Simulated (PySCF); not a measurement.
Gas-phase reaction: 3 C₂H₅OH + 2 CO = 4 CH₃CHO (ethanal) + H₂O

Computed with PySCF (xtb for GFN2) and rigid-rotor harmonic-oscillator thermochemistry at 1 bar. Table values come from the NASA 1993 polynomials. S°(298 K) at PBE0/def2-TZVP differs from the NASA 1993 table for C₂H₅OH (-11 J/mol/K); whether the harmonic model or the table's entry is off was not settled. † marks an energy on the PBE0/def2-TZVP geometry and frequencies; other levels use their own. MP2 and CCSD(T) freeze the core. 6-31G* has spherical d functions here. All species are closed-shell singlets. No R ln 2 is added for the mirror-image form of C₂H₅OH. MP2 isn't extrapolated to the basis-set limit; its ΔH°(298 K) is 25.1 kJ in def2-SVP and 24.3 kJ in def2-TZVPP. CCSD(T) isn't extrapolated to the basis-set limit; its ΔH°(298 K) is 32.5 kJ in def2-SVP and 34.4 kJ in def2-TZVPP. The harmonic model lacks anharmonicity and excited electronic states, which grow with temperature; levels with a mode under 35 cm⁻¹ are left out. Internal rotation in C₂H₅OH, CH₃CHO (ethanal) is treated as a harmonic vibration of one conformer, which makes the entropy rough.

ΔH° and ΔS° at 298 K: table 19 kJ, 8 J/K; BLYP/def2-TZVP† -48 kJ, 34 J/K; CCSD(T)/def2-SVP† 33 kJ, 34 J/K; GFN2-xTB -202 kJ, 37 J/K; HF/6-31G* 58 kJ, 38 J/K; MP2/def2-SVP† 25 kJ, 34 J/K.

With the heat capacities included, give log10 K at 500, 1000, 1600, 1800, 2000 K for each.


| T (K) | table | BLYP/def2-TZVP† | CCSD(T)/def2-SVP† | GFN2-xTB | HF/6-31G* | MP2/def2-SVP† |
|---|---|---|---|---|---|---|
| 500 | -1.6 | 6.8 | -1.6 | 23.1 | -4.1 | -0.9 |
| 1000 | -0.7 | 4.3 | 0.0 | 12.5 | -1.1 | 0.4 |
| 1600 | -0.4 | 3.3 | 0.6 | 8.5 | 0.0 | 0.9 |
| 1800 | -0.3 | 3.1 | 0.7 | 7.8 | 0.2 | 0.9 |
| 2000 | -0.3 | 2.9 | 0.8 | 7.2 | 0.3 | 1.0 |
Ten kJ in ΔG° is worth 1.04 decades in K at 500 K and 0.26 at 2000 K. Holding ΔH° and ΔS° at their 298 K values would give -0.1 (table), 3.0 (BLYP/def2-TZVP†), 0.9 (CCSD(T)/def2-SVP†) at 2000 K.
